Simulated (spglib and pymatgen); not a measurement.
```cif
data_B24Ni80Zn12
_chemical_formula_sum 'Zn12 Ni80 B24'
_space_group_name_H-M_alt 'Fm-3m'
_space_group_IT_number 225
_space_group_name_Hall '-F 4 2 3'
_cell_length_a 10.39118
_cell_length_b 10.39118
_cell_length_c 10.39118
_cell_angle_alpha 90.000
_cell_angle_beta 90.000
_cell_angle_gamma 90.000
loop_
_atom_site_label
_atom_site_type_symbol
_atom_site_symmetry_multiplicity
_atom_site_Wyckoff_symbol
_atom_site_fract_x
_atom_site_fract_y
_atom_site_fract_z
_atom_site_occupancy
Zn1 Zn 8 c 0.25000 0.25000 0.25000 1
Zn2 Zn 4 a 0.00000 0.00000 0.00000 1
Ni1 Ni 48 h 0.00000 0.16910 0.16910 1
Ni2 Ni 32 f 0.38304 0.38304 0.38304 1
B1 B 24 e 0.00000 0.00000 0.27480 1
```

Question: Decompose the zone-centre vibrations into irreducible representations and say which are IR or Raman active.

Answer: Point group m-3m, 29 atoms in the primitive cell, 87 modes. Γ = 3A1g + A2g + 4Eg + 4T1g + 6T2g + 2A2u + 2Eu + 9T1u + 4T2u. Acoustic: T1u. IR active: 8T1u. Raman active: 3A1g + 4Eg + 6T2g. Silent: A2g + 4T1g + 2A2u + 2Eu + 4T2u. (Labels as in phonopy's character tables, standard setting.)

Coordinates from mp-10131 of the Materials Project (computed, not measured). By spglib and pymatgen, symprec 0.01 Å.
